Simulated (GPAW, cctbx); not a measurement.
# What do these deviations say about the bonding?

AlOs, Pm-3m (no. 221), a = 3.0179 Å, b = 3.0179 Å, c = 3.0179 Å, α = 90.00°, β = 90.00°, γ = 90.00°.

| atom | mult. | x | y | z |
| --- | --- | --- | --- | --- |
| Os1 | 1 | 1/2 | 1/2 | 1/2 |
| Al1 | 1 | 0 | 0 | 0 |

The structure was built from the caesium chloride structure type, with a starting volume within about 10 % of a database entry's, and then relaxed; it need not be the stable form.

Absolute values of the static structure factors of the conventional cell from DFT (PBE, GPAW) against free spherical atoms, in electrons:

| hkl | d (Å) | free atoms | crystal |
| --- | --- | --- | --- |
| 010 | 3.018 | 57.08 | 57.14 |
| 011 | 2.134 | 70.28 | 70.11 |
| 111 | 1.742 | 49.84 | 49.82 |
| 020 | 1.509 | 62.35 | 62.24 |
| 021 | 1.350 | 45.29 | 45.27 |
| 121 | 1.232 | 56.89 | 56.97 |
| 022 | 1.067 | 52.68 | 52.75 |
| 122 | 1.006 | 39.48 | 39.50 |
| 030 | 1.006 | 39.48 | 39.35 |
| 031 | 0.954 | 49.26 | 49.22 |

**Question.** Which way does charge move, and which reflections show it best?

Project each element's phase sum on the total phase. |F| rises if density moves to atoms that scatter in phase and falls if it moves to atoms that scatter against it; the rule is for low angles, since changes of shape take over beyond. Where all elements are in phase the terms compete, and the compactness of the donor's and the acceptor's density matters too.

| hkl | Os in phase | Al in phase | change (e) | (%) |
| --- | --- | --- | --- | --- |
| 010 | +1.0 | -1.0 | +0.06 | +0.1 |
| 011 | +1.0 | +1.0 | -0.16 | -0.2 |
| 111 | +1.0 | -1.0 | -0.01 | 0.0 |
| 020 | +1.0 | +1.0 | -0.11 | -0.2 |
| 021 | +1.0 | -1.0 | -0.02 | 0.0 |
| 121 | +1.0 | +1.0 | +0.07 | +0.1 |
| 022 | +1.0 | +1.0 | +0.07 | +0.1 |
| 122 | +1.0 | -1.0 | +0.02 | +0.1 |

Low-angle reflections that set elements apart and change by more than 0.05 e: 010 (111 hardly moves and tells little). The sign fits a gain of density on Os and a loss on Al. The best witness is 010, +0.1 %, where Os enters with +1.0. The real-space density agrees: Voronoi charges Os -0.07, Al +0.07 e. The shortest bond, Os–Al, has Δρ = +0.04 e/Å³ at its midpoint, with no localised bond charge.

Measured cost of the runs behind these results (AlOs), on shared hosts:

| program | run | level | atoms | k-mesh | cutoff | hardware | wall time |
| --- | --- | --- | --- | --- | --- | --- | --- |
| GPAW | relaxation | PBE | 2 | 6×6×6 | 570 eV | 4 MPI ranks of Arm Neoverse V2 | 8.3 s |
| GPAW | SCF and density | PBE | 2 | 8×8×8 | 450 eV | 4 MPI ranks of Arm Neoverse V2 | 4.1 s |
| cctbx | structure factors | – | – | – | – | 1 thread of Arm Neoverse V2 | 0.22 s |

Each time is that of one step. Some steps read the files of earlier runs, which need not all be listed here.
